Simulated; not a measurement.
Subject: the energy of the free P(010) layer (cell A) over P (black phosphorus, Cmce). Reaction: 4 P (black phosphorus) → cell A. A negative value means that the right-hand side lies lower. The value is per atom of the right-hand side.

Cell A: a layer of P (black phosphorus, Cmce), 4 atoms, rectangular cell of 4.16 × 3.32 Å (13.8 Å²), symmetry Pmna, 2.2 Å thick under 16 Å of vacuum, in-plane vectors held at the crystal's; planes from bottom to top: P2 × 2; all atoms within 0.5 Å of the crystal's sites, so no reconstruction; spin state with PBE: run without spin, k-point mesh 7×9×1.
```
CELL_PARAMETERS angstrom
      4.16055     0.00000     0.00000
      0.00000     3.32275     0.00000
      0.00000     0.00000    17.95445
ATOMIC_POSITIONS crystal
  P  0.92742 0.00000 0.55993
  P  0.57258 0.50000 0.55993
  P  0.07258 0.00000 0.44007
  P  0.42742 0.50000 0.44007
```

Reference: P (black phosphorus, Cmce), 4 atoms in the cell, a perfect crystal on lattice vectors that match the other cells', k-point mesh 7×9×6 on the run's own vectors.

All numbers come from an electronic-structure code, plane waves with PAW, the program's default PAW set, cutoff 420 eV, 500 eV for r2SCAN. The structures are at rest with PBE+D3(BJ), within the held lattices; other levels are single points on them. HSE06 runs on coarser k-point meshes, mended by the PBE difference between the two meshes. Neutral cells; Fermi-Dirac smearing of at most 0.05 eV in the solids, energies taken to zero width. The lattices are those relaxed with PBE+D3(BJ), so at other levels the solids can be strained, which adds to the spread. A dispersion term (D3(BJ), or D4 for r2SCAN) was computed beside these levels and is taken off wherever the name lacks it. Static lattices, no vibrational contributions. The state moves with the level: P (black phosphorus) is free of partly filled levels with HSE06 but metallic or partly filled with PBE.

**Question.** What is the computed value (HSE06)?

**Answer.** 10 meV/atom, for 4 P (black phosphorus) → cell A.

**Question.** List the value at the remaining levels and say how far they part.

**Answer.** 
```csv
Functional,value (meV/atom),less HSE06
PBE,9,-1
PBE+D3(BJ),145,135
r2SCAN+D4,93,83
```

The levels span 136 meV/atom, from PBE (9) to PBE+D3(BJ) (145).
